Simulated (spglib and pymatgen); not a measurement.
Total pair distribution g(r) of the ideal crystal, all pairs weighted alike, broadened by a Gaussian of σ = 0.08 Å:

```json
[
 {"r (Å)": "2.3", "g(r)": "0.00"},
 {"r (Å)": "2.4", "g(r)": "0.06"},
 {"r (Å)": "2.5", "g(r)": "0.63"},
 {"r (Å)": "2.6", "g(r)": "1.93"},
 {"r (Å)": "2.7", "g(r)": "2.31"},
 {"r (Å)": "2.8", "g(r)": "1.93"},
 {"r (Å)": "2.9", "g(r)": "1.54"},
 {"r (Å)": "3.0", "g(r)": "1.68"},
 {"r (Å)": "3.1", "g(r)": "1.48"},
 {"r (Å)": "3.2", "g(r)": "1.13"},
 {"r (Å)": "3.3", "g(r)": "1.49"},
 {"r (Å)": "3.4", "g(r)": "2.08"},
 {"r (Å)": "3.5", "g(r)": "1.38"},
 {"r (Å)": "3.6", "g(r)": "1.02"},
 {"r (Å)": "3.7", "g(r)": "1.50"},
 {"r (Å)": "3.8", "g(r)": "1.45"},
 {"r (Å)": "3.9", "g(r)": "0.77"},
 {"r (Å)": "4.0", "g(r)": "0.28"},
 {"r (Å)": "4.1", "g(r)": "0.16"},
 {"r (Å)": "4.2", "g(r)": "0.11"},
 {"r (Å)": "4.3", "g(r)": "0.38"},
 {"r (Å)": "4.4", "g(r)": "1.19"},
 {"r (Å)": "4.5", "g(r)": "1.36"},
 {"r (Å)": "4.6", "g(r)": "0.97"},
 {"r (Å)": "4.7", "g(r)": "0.99"},
 {"r (Å)": "4.8", "g(r)": "1.08"},
 {"r (Å)": "4.9", "g(r)": "1.06"},
 {"r (Å)": "5.0", "g(r)": "0.77"},
 {"r (Å)": "5.1", "g(r)": "1.00"},
 {"r (Å)": "5.2", "g(r)": "1.29"},
 {"r (Å)": "5.3", "g(r)": "0.96"},
 {"r (Å)": "5.4", "g(r)": "0.91"},
 {"r (Å)": "5.5", "g(r)": "0.99"},
 {"r (Å)": "5.6", "g(r)": "1.21"},
 {"r (Å)": "5.7", "g(r)": "1.30"},
 {"r (Å)": "5.8", "g(r)": "1.10"},
 {"r (Å)": "5.9", "g(r)": "0.84"},
 {"r (Å)": "6.0", "g(r)": "0.56"}
]
```

Question: Pick the candidate that matches the pair distribution.
A) K6ZnSe4, P6₃mc (No. 186), a = b = 10.1934 Å, c = 7.9039 Å, α = β = 90.00°, γ = 120.00°
B) K6CoSe4, P6₃mc (No. 186), a = b = 10.2170 Å, c = 8.0161 Å, α = β = 90.00°, γ = 120.00°
C) K2Ag4Se3, C2/m (No. 12), a = 18.0539 Å, b = 4.4354 Å, c = 11.8953 Å, α = γ = 90.00°, β = 108.36°
D) Ag(Mo3Se4)2, R-3, hexagonal axes (No. 148), a = b = 9.8040 Å, c = 11.3804 Å, α = β = 90.00°, γ = 120.00°

Answer: C, K2Ag4Se3, C2/m (No. 12), a = 18.0539 Å, b = 4.4354 Å, c = 11.8953 Å, α = γ = 90.00°, β = 108.36°

Other candidates: K6ZnSe4, DFT-relaxed, Materials Project mp-1147626; K6CoSe4, DFT-relaxed, Materials Project mp-14795; Ag(Mo3Se4)2, DFT-relaxed, Materials Project mp-1103642.

Coordinates from mp-573891 of the Materials Project (computed, not measured). Worked out with spglib and pymatgen to 0.01 Å.
